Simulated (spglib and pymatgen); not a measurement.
Total pair distribution g(r) of the ideal crystal, all pairs weighted alike, broadened by a Gaussian of σ = 0.08 Å:

```
r (Å) | g(r)
      2.2 |  0.00
      2.3 |  0.03
      2.4 | ### 0.39
      2.5 | ########## 1.32
      2.6 | ######### 1.12
      2.7 | ## 0.24
      2.8 |  0.05
      2.9 | ### 0.40
      3.0 | ######## 1.04
      3.1 | ########### 1.44
      3.2 | #################### 2.58
      3.3 | ############################## 3.89
      3.4 | ########################### 3.53
      3.5 | ################### 2.50
      3.6 | ################ 2.11
      3.7 | ######### 1.19
      3.8 | ### 0.33
      3.9 | # 0.08
      4.0 | ## 0.29
      4.1 | #### 0.49
      4.2 | #### 0.49
      4.3 | ##### 0.61
      4.4 | ### 0.40
      4.5 | ## 0.26
      4.6 | #### 0.56
      4.7 | ######### 1.18
      4.8 | ########## 1.30
      4.9 | ####### 0.87
      5.0 | ### 0.40
      5.1 | # 0.15
      5.2 | ## 0.29
      5.3 | ##### 0.66
      5.4 | ####### 0.84
      5.5 | ######### 1.14
      5.6 | ############### 2.00
      5.7 | ################## 2.32
      5.8 | ################## 2.28
      5.9 | ############## 1.78
      6.0 | ######## 1.01
```

Question: Pick the candidate that matches the pair distribution.
A. Yb3SnO, Pm-3m (No. 221), a = b = c = 4.7685 Å, α = β = γ = 90.00°
B. YbIn5Co, P4/mmm (No. 123), a = b = 4.5908 Å, c = 7.6075 Å, α = β = γ = 90.00°
C. YbSnPd, P-62m (No. 189), a = b = 7.7917 Å, c = 3.7675 Å, α = β = 90.00°, γ = 120.00°
D. Yb3CoSn6, Cmcm (No. 63), a = 4.7321 Å, b = 16.0120 Å, c = 13.2733 Å, α = β = γ = 90.00°

Answer: D, Yb3CoSn6, Cmcm (No. 63), a = 4.7321 Å, b = 16.0120 Å, c = 13.2733 Å, α = β = γ = 90.00°

Other candidates: Yb3SnO, DFT-relaxed, Materials Project mp-11651; YbSnPd, DFT-relaxed, Materials Project mp-4106; YbIn5Co, DFT-relaxed, Materials Project mp-20972.

The structure is the DFT-relaxed one (GGA, GGA+U or r2SCAN) of Materials Project entry mp-569975. (spglib and pymatgen; tolerance 0.01 Å.)
